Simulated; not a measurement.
Band structure of RbCaI3 (P1, 5 atoms in the cell).

```
CELL_PARAMETERS angstrom
      4.39332    -4.38915     0.00000
      4.39332     4.38915     0.00000
     -0.00628     0.00000     6.20769
ATOMIC_POSITIONS crystal
  Rb 0.00696 0.99652 0.00310
  Ca 0.50439 0.50889 0.47859
  I  0.49953 0.00324 0.48004
  I  0.00407 0.50643 0.48594
  I  0.49020 0.49006 0.99021
```

Level of theory: PBEsol, PAW files made with PBE (plane waves).

Settings: basis.ecutwfc = 30.9 Ry; kpoints.mp_grid.grid = 2 2 2; hamiltonian.xc = pbesol; hamiltonian.pseudopotentials = {kind: paw} (the program's default PAW files); scf.occupations.method = fixed; kpoints.band_path.npoints = 8.

The starting cell comes from a database of computed structures (which also holds hypothetical and non-ambient phases and stackings), without a prior relaxation at this level. Its atoms were displaced at random from the sites of space group no. 8. Spin-orbit coupling is off.

Q: Predict the gap along the standard path and the places of the band edges.

A: The gap along the path is 3.32 eV, from a point between F and L to Γ; the smallest direct gap on it is 3.64 eV.

Levels in eV from the top of the valence band on the path, bands 32 to 39:
| point | 32 | 33 | 34 | 35 | 36 | 37 | 38 | 39 |
|---|---|---|---|---|---|---|---|---|
| Γ | -0.61 | -0.33 | -0.32 | -0.31 | 3.32 | 3.65 | 3.65 | 3.67 |
| Y | -1.33 | -0.01 | -0.01 | 0.00 | 4.10 | 5.11 | 5.12 | 5.13 |
| F | -1.33 | -0.01 | -0.01 | 0.00 | 4.10 | 5.11 | 5.12 | 5.13 |
| L | -1.33 | -0.01 | -0.01 | 0.00 | 4.10 | 5.11 | 5.12 | 5.13 |
| I | -1.33 | -0.01 | -0.01 | 0.00 | 4.10 | 5.11 | 5.12 | 5.13 |

Keys are those of the program.
